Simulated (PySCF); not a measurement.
Gas-phase reaction: 3 AlClF2 → AlCl3 + Al2F6

Computed with PySCF and rigid-rotor harmonic-oscillator thermochemistry at 1 bar. Table values come from the NASA 1993 polynomials. After a fit of one offset per element over all species, the range-separated, M06-2X, PBE0/def2-QZVP and CCSD(T)/def2-TZVPP enthalpies, where run, lie to one side of the table for Al2F6 (+36 kJ/mol): a fault of the table's entry, another state or a shared error of the levels is possible; this was not checked at source. S°(298 K) at PBE0/def2-TZVP differs from the NASA 1993 table for Al2F6 (+7 J/mol/K); whether the harmonic model or the table's entry is off was not settled. † marks an energy on the PBE0/def2-TZVP geometry and frequencies. All species are closed-shell singlets. The harmonic model lacks anharmonicity and excited electronic states, which grow with temperature; levels with a mode under 35 cm⁻¹ are left out. Soft modes under 120 cm⁻¹ make the harmonic entropy rough for Al2F6. The table's entry may be an old estimate for AlClF2, AlCl3, Al2F6 (not checked at source).

ΔH° and ΔS° at 298 K: table -221 kJ, -192 J/K; HF/def2-TZVP† -189 kJ, -189 J/K; PBE/def2-TZVP† -177 kJ, -189 J/K; PBE0/def2-QZVP† -193 kJ, -189 J/K; r2SCAN/def2-TZVP† -207 kJ, -189 J/K.

**Question.** With the heat capacities included, give log10 K at 600, 800, 1000, 1600, 2500 K for each.

**Answer.** 
| T (K) | table | HF/def2-TZVP† | PBE/def2-TZVP† | PBE0/def2-QZVP† | r2SCAN/def2-TZVP† |
|---|---|---|---|---|---|
| 600 | 9.3 | 6.8 | 5.7 | 7.0 | 8.3 |
| 800 | 4.6 | 2.8 | 2.0 | 3.0 | 3.9 |
| 1000 | 1.8 | 0.4 | -0.2 | 0.6 | 1.3 |
| 1600 | -2.2 | -3.0 | -3.4 | -2.9 | -2.4 |
| 2500 | -4.5 | -4.9 | -5.1 | -4.8 | -4.5 |
Ten kJ in ΔG° is worth 0.87 decades in K at 600 K and 0.21 at 2500 K. Holding ΔH° and ΔS° at their 298 K values would give -5.4 (table), -5.9 (HF/def2-TZVP†), -6.2 (PBE/def2-TZVP†) at 2500 K.
